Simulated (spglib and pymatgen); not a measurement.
Space group P2₁2₁2₁ (No. 19); a = 7.5906 Å, b = 9.9267 Å, c = 13.7489 Å, α = 90.00°, β = 90.00°, γ = 90.00°

| atom | site | symmetry | x | y | z |
|---|---|---|---|---|---|
| Cs | 4a | 1 | 0.4924 | 0.2664 | 0.3203 |
| Cs | 4a | 1 | 0.0077 | 0.8650 | 0.4276 |
| Hg | 4a | 1 | 0.0069 | 0.4603 | 0.4252 |
| Cl | 4a | 1 | 0.4945 | 0.4295 | 0.0931 |
| Cl | 4a | 1 | 0.0390 | 0.2137 | 0.4193 |
| Cl | 4a | 1 | 0.7320 | 0.0803 | 0.1506 |
| Cl | 4a | 1 | 0.2554 | 0.0684 | 0.1525 |

Question: Generate every atomic position in the conventional cell.

Answer: 28 atoms, in fractional coordinates:

```tsv
atom	x	y	z
Cs	0.0076	0.7336	0.8203
Cs	0.4924	0.2664	0.3203
Cs	0.5076	0.7664	0.1797
Cs	0.9924	0.2336	0.6797
Cs	0.0077	0.8650	0.4276
Cs	0.4923	0.1350	0.9276
Cs	0.5077	0.6350	0.5724
Cs	0.9923	0.3650	0.0724
Hg	0.0069	0.4603	0.4252
Hg	0.4931	0.5397	0.9252
Hg	0.5069	0.0397	0.5748
Hg	0.9931	0.9603	0.0748
Cl	0.0055	0.5705	0.5931
Cl	0.4945	0.4295	0.0931
Cl	0.5055	0.9295	0.4069
Cl	0.9945	0.0705	0.9069
Cl	0.0390	0.2137	0.4193
Cl	0.4610	0.7863	0.9193
Cl	0.5390	0.2863	0.5807
Cl	0.9610	0.7137	0.0807
Cl	0.2320	0.4197	0.8494
Cl	0.2680	0.5803	0.3494
Cl	0.7320	0.0803	0.1506
Cl	0.7680	0.9197	0.6506
Cl	0.2446	0.9316	0.6525
Cl	0.2554	0.0684	0.1525
Cl	0.7446	0.5684	0.3475
Cl	0.7554	0.4316	0.8475
```

Coordinates from mp-1193711 of the Materials Project (computed, not measured). Worked out with spglib and pymatgen to 0.01 Å.
